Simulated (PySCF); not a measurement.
Gas-phase reaction: (H₂SiO)₃ + 4 OH ⇌ Si₂O(OH)₆ + SiH₄

Computed with PySCF and rigid-rotor harmonic-oscillator thermochemistry at 1 bar. † marks an energy on the PBE0/def2-TZVP geometry and frequencies; other levels use their own. MP2 freezes the core. 6-31G* has spherical d functions here. Open shells (unrestricted): OH (multiplicity 2); the rest are closed-shell singlets. Spin-orbit splitting is ignored; it lowers the true energy and changes the entropy of OH. (H₂SiO)₃, Si₂O(OH)₆: computed as isolated molecules; such fragments, hydroxides, amides, oligomers or adducts are transient or little studied in the gas. MP2 isn't extrapolated to the basis-set limit.

ωB97M-V/def2-TZVP† gives ΔH°(298 K) = -1372 kJ.

**Question.** What do r2SCAN/def2-TZVP†, MP2/def2-TZVPP†, HF/6-31G* give?

**Answer.** r2SCAN/def2-TZVP†: -1342 kJ; MP2/def2-TZVPP†: -1452 kJ; HF/6-31G*: -885 kJ. For scale, ΔH°(298 K) is -1372 kJ at this level, -1347 kJ at ωB97X-V/def2-TZVP†, and runs from -1657 to -885 kJ over the 18 levels computed.
